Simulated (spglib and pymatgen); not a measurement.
Here is the system:

```yaml
crystal:
  lattice:
    - [-4.20511, 4.20511, 7.37494]
    - [4.20511, -4.20511, 7.37494]
    - [4.20511, 4.20511, -7.37494]
  atoms:
    - { symbol: K, position: [0.75000, 0.75000, 0.00000] }
    - { symbol: K, position: [0.25000, 0.25000, 0.00000] }
    - { symbol: Sn, position: [0.17895, 0.67895, 0.85790] }
    - { symbol: Sn, position: [0.82105, 0.32105, 0.14210] }
    - { symbol: Sn, position: [0.67895, 0.82105, 0.50000] }
    - { symbol: Sn, position: [0.32105, 0.17895, 0.50000] }
    - { symbol: Br, position: [0.80139, 0.30139, 0.82940] }
    - { symbol: Br, position: [0.19861, 0.69861, 0.17060] }
    - { symbol: Br, position: [0.30139, 0.47199, 0.50000] }
    - { symbol: Br, position: [0.69861, 0.52801, 0.50000] }
    - { symbol: Br, position: [0.47199, 0.97199, 0.17060] }
    - { symbol: Br, position: [0.52801, 0.02801, 0.82940] }
    - { symbol: Br, position: [0.97199, 0.80139, 0.50000] }
    - { symbol: Br, position: [0.02801, 0.19861, 0.50000] }
    - { symbol: Br, position: [0.50000, 0.50000, 0.00000] }
    - { symbol: Br, position: [0.00000, 0.00000, 0.00000] }
```

### Question
Find the space group, the conventional cell and the occupied Wyckoff positions.

### Answer
Tetragonal, point group 4/mmm, Pearson symbol tI32; the primitive cell holds 16 atoms. Sites, in one of the equivalent choices of origin:

Space group I4/mcm (No. 140); a = b = 8.410 Å, c = 14.750 Å, α = β = γ = 90.00°

```
atom  site  symmetry       x       y       z
----  ----  --------  ------  ------  ------
K       4a       422  0.0000  0.0000  0.2500
Sn      8h      m.2m  0.1789  0.3211  0.0000
Br     16l       ..m  0.3353  0.1647  0.1367
Br      4c     4/m..  0.0000  0.0000  0.0000
```

Structure: Materials Project mp-23541, relaxed with DFT. Analysis: spglib and pymatgen, 0.01 Å.
